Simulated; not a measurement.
## Lattice dynamics of (CdS)1(CuBr)2 [001] superlattice, started as zinc blende

Aim: the vibrations of (CdS)1(CuBr)2 [001] superlattice, started as zinc blende, their spectra, and whether the structure is stable.

Main program and level: unnamed code; DFT LDA, scalar-relativistic, plane waves, PAW.

The structure was built from a prototype and need not be the compound's stable phase.

## (1) Starting point

The structure is orthorhombic, space group Imm2 (No. 44). Conventional cell: a = 4.054 Å, b = 4.054 Å, c = 17.200 Å, α = 90.00°, β = 90.00°, γ = 90.00°. Br has 4 Cu at 2.48 Å nearest. Br has 2 Cu at 2.48 Å and 2 Cd at 2.48 Å nearest. Nearest to Cd lie 2 Br at 2.48 Å and 2 S at 2.48 Å. Nearest to Cu lie 2 S at 2.48 Å and 2 Br at 2.48 Å. Nearest to Cu lie 4 Br at 2.48 Å. Nearest to S lie 2 Cu at 2.48 Å and 2 Cd at 2.48 Å. Farther neighbours and most contacts between anions are not listed.

## (2) Rough relaxation

A rough relaxation comes first, because large forces or stress need no tight tolerances yet.

The input, input.yaml:

```yaml
crystal:
  lattice:
    - [2.86667, 2.86667, 0.0]
    - [-2.86667, 2.86667, 0.0]
    - [2.86667, 0.0, 8.6]
  atoms:
    - { symbol: Br, position: [0.75, 0.75, 0.5] }
    - { symbol: Br, position: [0.083333, 0.416667, 0.833333] }
    - { symbol: Cd, position: [0.0, 0.0, 0.0] }
    - { symbol: Cu, position: [0.333333, 0.666667, 0.333333] }
    - { symbol: Cu, position: [0.666667, 0.333333, 0.666667] }
    - { symbol: S, position: [0.416667, 0.083333, 0.166667] }
kpoints:
  mp_grid: { grid: [6, 6, 6] }
hamiltonian:
  xc: lda
scf:
  occupations: { method: gaussian, width: 0.1 }
output:
  forces: true
  stress: true
  eigenvalues: true
relax:
  adjacent_minimum: "off"
  f_tol: 0.05
  max_steps: 80
  cell: { stress_tol: 0.5 }
```

Run with:

```sh
> dft run input.yaml --threads 4 --pin off --max-ram 14336MiB --backend cpu --events-out ev --progress --plain --runs-dir out
```

Numbers of over 12 decimals in the logs are rounded to 6 here.

The program printed:

```text
[...]
- [2.845559, 2.845559, 0]
    - [-2.799666, 2.799666, 0]
    - [2.822613, 0.022946, 8.290201]
  atoms:
    - { symbol: Br, position: [0.752403, 0.747597, 0.495194] }
    - { symbol: Br, position: [0.093668, 0.406332, 0.812664] }
    - { symbol: Cd, position: [-0.018772, 0.018772, 0.037544] }
    - { symbol: Cu, position: [0.345610, 0.654390, 0.308780] }
    - { symbol: Cu, position: [0.676037, 0.323963, 0.647925] }
    - { symbol: S, position: [0.401054, 0.098946, 0.197892] }
[key lines of the parts left out:]
SCF converged after 7 iterations
Free energy (F): -27488.646018 eV
Fermi energy:    8.026106 eV
P = ⅓ Tr σ = -0.0232 GPa (-0.232 kbar)
```

Elapsed: 66 s, on 4 threads of Arm Neoverse V2, shared host; peak memory 0.59 GiB.

The steps of the relaxation:

| step | energy less that of the first step (eV) | largest force component (eV/Å) | pressure (GPa) | volume (Å³) |
| --- | --- | --- | --- | --- |
| 1 | 0.0000 | 2.2816 | -2.76 | 141.35 |
| 2 | -0.7044 | 0.7864 | -2.26 | 136.73 |
| 3 | -0.8540 | 0.5140 | -1.49 | 134.52 |
| 4 | -0.9130 | 0.1538 | 0.66 | 130.77 |
| 5 | -0.9188 | 0.0688 | -0.09 | 132.27 |
| 6 | -0.9198 | 0.0038 | -0.03 | 132.09 |
| 7* | -0.9173 | 0.0040 | -0.02 | 132.09 |

Relaxation steps marked * repeat the geometry before them on a plane-wave basis chosen anew for their cell, so energy and pressure can jump there.

The run keeps the 4 symmetry operations that it works with, so distortions that break them were not tested.

| conventional cell, symmetrised | before | after | change |
| --- | --- | --- | --- |
| a (Å) | 4.054 | 3.959 | -2.3 % |
| b (Å) | 4.054 | 4.024 | -0.7 % |
| c (Å) | 17.200 | 16.580 | -3.6 % |
| volume (Å³/atom) | 23.56 | 22.01 | -6.5 % |

The atoms that moved most (Å, as changes of fractional coordinates times the final cell):

| atom | dx | dy | dz | length |
| --- | --- | --- | --- | --- |
| Cd3 | 0.000 | 0.000 | 0.311 | 0.311 |
| S6 | 0.000 | 0.000 | 0.259 | 0.259 |
| Cu4 | 0.000 | 0.000 | -0.204 | 0.204 |
| Br2 | 0.000 | 0.000 | -0.171 | 0.171 |
| Cu5 | 0.000 | 0.000 | -0.155 | 0.155 |
| Br1 | 0.000 | 0.000 | -0.040 | 0.040 |

Final coordinates:

```cif
data_structure
_symmetry_space_group_name_H-M 'P 1'
_symmetry_Int_Tables_number 1
_cell_length_a 4.0242
_cell_length_b 3.9593
_cell_length_c 8.7576
_cell_angle_alpha 103.065
_cell_angle_beta 76.717
_cell_angle_gamma 90.000
_cell_volume 132.09
loop_
_atom_site_label
_atom_site_type_symbol
_atom_site_fract_x
_atom_site_fract_y
_atom_site_fract_z
_atom_site_occupancy
Br1 Br 0.75240 0.74760 0.49519 1
Br2 Br 0.09367 0.40633 0.81266 1
Cd3 Cd 0.98123 0.01877 0.03754 1
Cu4 Cu 0.34561 0.65439 0.30878 1
Cu5 Cu 0.67604 0.32396 0.64793 1
S6 S 0.40105 0.09895 0.19789 1
```

Numbers from this step:

| Quantity | Value |
| --- | --- |
| pressure | -0.02321 GPa |
| volume per atom | 22.01 Å³ |
| gap on the k-mesh | 0.2186 eV |
| direct gap on mesh | 0.2186 eV |

In this step the volume went from 23.56 to 22.01 Å³/atom.

## (3) Bringing the structure to rest

Harmonic phonons are second derivatives at a point where the forces vanish, and they are wanted at zero stress, so atoms and cell are relaxed first.

The input, input.yaml:

```yaml
crystal:
  lattice:
    - [2.8455588571, 2.8455588571, 0.0]
    - [-2.799666351, 2.799666351, 0.0]
    - [2.8226126041, 0.022946253, 8.2902005027]
  atoms:
    - { symbol: Br, position: [0.7524028887, 0.7475971113, 0.4951942226] }
    - { symbol: Br, position: [0.0936679588, 0.4063320412, 0.8126640824] }
    - { symbol: Cd, position: [-0.0187721895, 0.0187721895, 0.0375443791] }
    - { symbol: Cu, position: [0.3456101273, 0.6543898727, 0.3087797454] }
    - { symbol: Cu, position: [0.676037357, 0.323962643, 0.6479252861] }
    - { symbol: S, position: [0.4010538578, 0.0989461422, 0.1978922844] }
kpoints:
  mp_grid: { grid: [8, 8, 8] }
hamiltonian:
  xc: lda
scf:
  occupations: { method: gaussian, width: 0.01 }
output:
  forces: true
  stress: true
  eigenvalues: true
  write_density: true
  write_potential: true
  elf: true
  volumetric_format: npy
relax:
  adjacent_minimum: "off"
  f_tol: 0.005
  max_steps: 80
  cell: { stress_tol: 0.05 }
```

The program printed:

```text
[...]
Crystal: 6 atoms, lattice volume = 132.090 Å³
Basis set: ecut = 420 eV, 2595 PW (Γ)
Bands: 47, of which v1, the nominal top of the filled ones, is band 39 counted from 1 (38 counted from 0)
Symmetry: 4 space group operations
[...]
k-points: 95 of 512 (time reversal used)
[...]
SCF iter   1: F=—  HF=-27488.679489 eV  |F-HF|=—  |Δ(HF+E_count)|=         —  Δρ=1.19e-2  dr2=1.17e-1  ethr=1.77e-3  ⟨swp⟩=7.1  Hψ=18681  notcnv=0
[...]
SCF iter   9: F=-27488.648618 eV  HF=-27488.648618 eV  |F-HF|=5.85e-8  |Δ(HF+E_count)|=   6.31e-8  Δρ=6.87e-6  dr2=5.45e-8  ethr=1.28e-10  ⟨swp⟩=13.4  Hψ=36175  notcnv=0
SCF 1 converged in 9 iterations: F = -27488.648618 eV  dr2 = 5.45e-8
[...]
relax step   1: F+E_penalty+E_count = -27488.64861796 eV  Δ(F+E_penalty+E_count) = +0.000e0 eV  max|allowed force component| = 3.441e-3 eV/Å  Δτ_max = 0.0000 Å  P = -0.029 GPa  Ω = 132.090 Å³  (9 SCF iters, dr2 threshold 1.00e-7 eV, accepted)
[...]
SCF iter   1: F=—  HF=-27488.648620 eV  |F-HF|=—  |Δ(HF+E_count)|=         —  Δρ=6.31e-6  dr2=5.00e-8  ethr=2.58e-7  ⟨swp⟩=4.0  Hψ=32646  notcnv=0
eigensolver tolerance schedule: the retry pair's looser diagonalisation over-reported the residual by 4030.99 of it (diagonalisation noise at 0.51 of the residual, at the tolerance the schedule requests for it); recorded, not acted on — ethr = c·dr2/N_el stays at c = 1.0e-1
[...]
SCF iter   2: F=—  HF=-27488.648618 eV  |F-HF|=—  |Δ(HF+E_count)|=   1.75e-6  Δρ=8.89e-6  dr2=6.35e-8  ethr=6.41e-11  ⟨swp⟩=3.2  Hψ=10583  notcnv=0
[...]
SCF iter   7: F=-27488.648618 eV  HF=-27488.648618 eV  |F-HF|=4.00e-11  |Δ(HF+E_count)|=  3.64e-11  Δρ=2.15e-7  dr2=5.81e-11  ethr=1.00e-12  ⟨swp⟩=6.1  Hψ=20978  notcnv=0
SCF 2 converged in 7 iterations: F = -27488.648618 eV  dr2 = 5.81e-11
relax step   2: F+E_penalty+E_count = -27488.64861801 eV  Δ(F+E_penalty+E_count) = -5.325e-8 eV  max|allowed force component| = 3.433e-3 eV/Å  Δτ_max = 0.0000 Å  P = -0.028 GPa  Ω = 132.090 Å³  stress off target by 3.55e-2 GPa  SCF on the basis re-selected at this cell (its energy is not comparable with the rows above)  (7 SCF iters)
basis re-selected at this cell: Δ(F+E_penalty+E_count) = -5.325e-8 eV, ΔP = +0.000 GPa vs the last step (what re-selecting the basis moved, of the pressure what is left beyond the Pulay correction that the steps carried, after the strain that the cell walked since its last selection, with what the two solves' SCF thresholds leave and, on support functions, any second-order correction that the steps lacked; it is no m [...]
SCF converged after 7 iterations
Free energy (F): -27488.648618 eV
[...]
Internal energy: -27488.648618 eV  (E = F + TS)
E sigma→0 (E₀):  -27488.648618 eV
Fermi energy:    8.013245 eV
[...]
--- Forces (eV/Å), atoms counted from 1 ---
  atom   1  Br     0.00000000    -0.00000000     0.00342678
  atom   2  Br     0.00000000    -0.00000000     0.00089803
  atom   3  Cd    -0.00000000     0.00000000    -0.00122909
  atom   4  Cu     0.00000000    -0.00000000     0.00022790
  atom   5  Cu    -0.00000000     0.00000000    -0.00177850
  atom   6  S     -0.00000000     0.00000000    -0.00158086
  max |Σ_I F_I| component: 3.57e-5 eV/Å
--- Stress (GPa, compression-positive) ---
       -0.028673      -0.006778      -0.000000
       -0.006778      -0.028673       0.000000
       -0.000000       0.000000      -0.027401
  P = ⅓ Tr σ = -0.0282 GPa (-0.282 kbar)
--- Band table (eV; the first three rows and the last of 95) ---
  k-point 0: bands = [... 35 lower, 6.9038, 7.5906, 7.7888, 7.9038, 8.1227, 10.6243, 11.1362, 11.4965, ... 4 higher]
  k-point 1: bands = [... 35 lower, 6.9197, 7.5655, 7.5957, 7.8846, 8.3763, 10.5562, 11.1584, 11.5242, ... 4 higher]
  k-point 2: bands = [... 35 lower, 6.9607, 7.3559, 7.4991, 7.8358, 8.7829, 10.4144, 11.0970, 11.5758, ... 4 higher]
  k-point 94: bands = [... 35 lower, 6.1904, 6.2151, 6.5120, 6.7232, 10.0631, 10.7001, 11.2723, 12.1863, ... 4 higher]
--- Relaxed structure (1 steps of the walk, 1 accepted, 1 SCFs on fresh bases) ---
[...]
cell:  # Å, volume = 132.0897 Å³
    - [2.8455588571, 2.8455588571, 0]
    - [-2.799666351, 2.799666351, 1.6885427588548288e-11]
    - [2.822612604075, 0.022946, 8.290201]
  atoms:
    - { symbol: Br, position: [0.752403, 0.747597, 0.495194] }
    - { symbol: Br, position: [0.0936679588, 0.406332, 0.8126640824] }
    - { symbol: Cd, position: [-0.018772, 0.018772, 0.0375443791] }
    - { symbol: Cu, position: [0.345610, 0.654390, 0.3087797454] }
    - { symbol: Cu, position: [0.67603735695, 0.323963, 0.6479252861] }
    - { symbol: S, position: [0.401054, 0.098946, 0.1978922844] }
```

The job ended after 39 s (4 threads; peak memory 0.73 GiB).

Little changed from the start: no atom moved by 0.005 Å and no cell edge by 0.1 %.

Numbers from this step:

```yaml
pressure: -0.02825 GPa
gap_on_the_k_mesh: 0.2189 eV
direct_gap_on_mesh: 0.2189 eV
```

Electrostatic potential energy in the ac plane of the conventional cell at fractional y = 0.000, with atoms of Br and Cd and Cu and S within 0.2 Å of it. With pseudopotentials it is smooth inside the atoms' cores, unlike the true potential.

Ten even steps from '0' (-56 eV) to '9' (12 eV), each cell a mean:
```
66789999999876
99999999999999
99999999999999
99999999999999
99999877789999
99996100038999
89996200148999
23689888899753
12489999999731
78999999999987
99999999999999
99999999999999
99999988899999
99996300148999
88986100037998
23588876788742
12589999999732
78999999999988
99999999999999
99999999999999
99998755679999
99986344348999
56788755678766
34578999998654
```
Columns run along a (4.0 Å; values clipped at the 3rd and 97th percentile), rows up along c (16.6 Å), edges of the conventional cell, whose origin can differ from the input's. Atoms in or near the plane, at fractional coordinates: Br at (0.50, 0.75), Br at (0.50, 0.41), Cd at (0.00, 0.02), Cu at (0.00, 0.65), Cu at (0.00, 0.32), S at (0.50, 0.10).

ELF in the ac plane of the conventional cell at fractional y = 0.000, with atoms of Br and Cd and Cu and S within 0.2 Å of it. It is the smooth field of the valence electrons, not physical close to the nuclei.

Values, 24 rows by 14 columns, each cell a mean:
```
0.40 0.36 0.28 0.20 0.15 0.13 0.11 0.10 0.11 0.13 0.17 0.23 0.31 0.38
0.11 0.10 0.09 0.07 0.05 0.03 0.02 0.01 0.02 0.04 0.06 0.08 0.10 0.11
0.04 0.03 0.03 0.02 0.02 0.02 0.02 0.02 0.02 0.02 0.02 0.02 0.03 0.04
0.01 0.01 0.02 0.05 0.11 0.17 0.23 0.24 0.21 0.15 0.08 0.04 0.02 0.01
0.02 0.05 0.18 0.40 0.59 0.70 0.74 0.75 0.73 0.66 0.52 0.30 0.12 0.03
0.06 0.16 0.45 0.74 0.83 0.63 0.29 0.21 0.41 0.74 0.81 0.63 0.32 0.10
0.13 0.15 0.29 0.61 0.82 0.71 0.42 0.33 0.54 0.81 0.77 0.46 0.21 0.13
0.44 0.32 0.19 0.19 0.38 0.59 0.70 0.73 0.67 0.51 0.27 0.16 0.23 0.38
0.65 0.45 0.25 0.18 0.16 0.14 0.15 0.15 0.14 0.14 0.17 0.20 0.31 0.55
0.20 0.20 0.19 0.18 0.14 0.08 0.04 0.03 0.05 0.10 0.16 0.19 0.19 0.20
0.11 0.11 0.09 0.07 0.04 0.03 0.03 0.03 0.03 0.04 0.05 0.08 0.10 0.11
0.02 0.02 0.02 0.04 0.07 0.11 0.14 0.15 0.13 0.09 0.05 0.03 0.02 0.02
0.02 0.04 0.14 0.32 0.50 0.63 0.69 0.71 0.67 0.58 0.43 0.24 0.09 0.03
0.07 0.15 0.40 0.69 0.81 0.69 0.43 0.35 0.52 0.77 0.78 0.58 0.28 0.10
0.14 0.16 0.30 0.63 0.82 0.62 0.26 0.17 0.39 0.76 0.78 0.47 0.22 0.15
0.49 0.34 0.20 0.21 0.45 0.67 0.74 0.75 0.73 0.60 0.33 0.17 0.24 0.41
0.62 0.43 0.24 0.17 0.16 0.18 0.21 0.23 0.19 0.16 0.16 0.19 0.30 0.52
0.17 0.17 0.16 0.14 0.10 0.05 0.03 0.02 0.03 0.07 0.12 0.15 0.16 0.17
0.08 0.07 0.06 0.04 0.03 0.03 0.04 0.04 0.04 0.03 0.03 0.05 0.06 0.08
0.01 0.02 0.03 0.10 0.22 0.35 0.45 0.47 0.42 0.30 0.16 0.06 0.03 0.02
0.04 0.08 0.23 0.48 0.69 0.76 0.75 0.73 0.76 0.74 0.61 0.37 0.16 0.05
0.16 0.18 0.34 0.65 0.80 0.65 0.26 0.13 0.42 0.76 0.77 0.51 0.25 0.16
0.48 0.40 0.29 0.33 0.62 0.79 0.75 0.71 0.79 0.76 0.48 0.27 0.32 0.44
0.81 0.66 0.45 0.26 0.24 0.39 0.51 0.54 0.48 0.32 0.21 0.34 0.54 0.74
```
Columns run along a (4.0 Å), rows up along c (16.6 Å), edges of the conventional cell, whose origin can differ from the input's. Atoms in or near the plane, at fractional coordinates: Br at (0.50, 0.75), Br at (0.50, 0.41), Cd at (0.00, 0.02), Cu at (0.00, 0.65), Cu at (0.00, 0.32), S at (0.50, 0.10).

Valence density in the ac plane of the conventional cell at fractional y = 0.000, with atoms of Br and Cd and Cu and S within 0.2 Å of it. It is the smooth field of the valence electrons, not physical close to the nuclei.

Ten steps, logarithmic in the rise over the least value, from '_' (0 e/Å³) to '@' (36 e/Å³), each cell a mean:
```
++==::..______________..--==
____________________________
____________________________
____________________________
________....::::....________
______..::::::::::::::..____
........::::::::::::::......
%%**--................::==##
@@%%==..______________::**@@
--::..__________________..::
____________________________
____________________________
__________..........________
______..::::::::::::..______
........::::::..::--::......
%%##--......::::::....::++##
@@##==..______________::**%%
::....__________________..::
____________________________
____________________________
________..::::::::....______
____....::::::..::::::..____
**++--::::::::::::::::::==++
%%##++::..________....--**%%
```
Columns run along a (4.0 Å), rows up along c (16.6 Å), edges of the conventional cell, whose origin can differ from the input's. Atoms in or near the plane, at fractional coordinates: Br at (0.50, 0.75), Br at (0.50, 0.41), Cd at (0.00, 0.02), Cu at (0.00, 0.65), Cu at (0.00, 0.32), S at (0.50, 0.10).

In this step the volume went from 22.01 to 22.01 Å³/atom.

## (4) Relaxing to small forces for the phonons

Phonons need a cell at rest on their own settings, so the relaxation is repeated with tight tolerances on forces and stress on the k mesh and occupations of the first response run.

Edit input.yaml of step 3 so:

```diff
@@ -10,3 +10,3 @@
     - { symbol: Cu, position: [0.3456101273, 0.6543898727, 0.3087797454] }
-    - { symbol: Cu, position: [0.676037357, 0.323962643, 0.6479252861] }
+    - { symbol: Cu, position: [0.676037357, 0.3239626431, 0.6479252861] }
     - { symbol: S, position: [0.4010538578, 0.0989461422, 0.1978922844] }
@@ -22,10 +22,6 @@
   eigenvalues: true
-  write_density: true
-  write_potential: true
-  elf: true
-  volumetric_format: npy
 relax:
   adjacent_minimum: "off"
-  f_tol: 0.005
-  max_steps: 80
-  cell: { stress_tol: 0.05 }
+  f_tol: 0.001
+  max_steps: 60
+  cell: { stress_tol: 0.01 }
```

The program printed:

```text
[...]
Crystal: 6 atoms, lattice volume = 132.090 Å³
Basis set: ecut = 420 eV, 2595 PW (Γ)
Bands: 47, of which v1, the nominal top of the filled ones, is band 39 counted from 1 (38 counted from 0)
Symmetry: 4 space group operations
[...]
k-points: 95 of 512 (time reversal used)
[...]
- [-2.799586, 2.799586, 1.6884941932046044e-11]
    - [2.822098, 0.022512, 8.289249]
  atoms:
    - { symbol: Br, position: [0.752368, 0.747632, 0.495265] }
    - { symbol: Br, position: [0.093659, 0.406341, 0.812681] }
    - { symbol: Cd, position: [-0.018733, 0.018733, 0.037466] }
    - { symbol: Cu, position: [0.345604, 0.654396, 0.308791] }
    - { symbol: Cu, position: [0.676049, 0.323951, 0.647902] }
    - { symbol: S, position: [0.401053, 0.098947, 0.197895] }
[key lines of the parts left out:]
SCF converged after 8 iterations
Free energy (F): -27488.648630 eV
Fermi energy:    8.020375 eV
P = ⅓ Tr σ = 0.0007 GPa (0.007 kbar)
```

It took 68 s on 4 threads; peak memory 0.74 GiB.

Little changed from the start: no atom moved by 0.005 Å and no cell edge by 0.1 %.

This step gave:

* pressure: 6.52e-4 GPa
* gap on the k-mesh: 0.2201 eV
* volume per atom: 22.00 Å³
* direct gap on mesh: 0.2201 eV

The largest force component left is 0.73 meV/Å and the pressure is 0.001 GPa, within the tolerances set. The cell now holds 22.00 Å³/atom.

[end of part 1 of 2]

[Logs are printed without paths, hosts, clocks, repeated set-up lines and the standing remarks that a program may print on its own settings, such as how far it seeks lower states.]

[Hosts, paths, dates, database ids (printed as entryN), source tags and the programs' standing remarks are cut or masked in the printed files.]
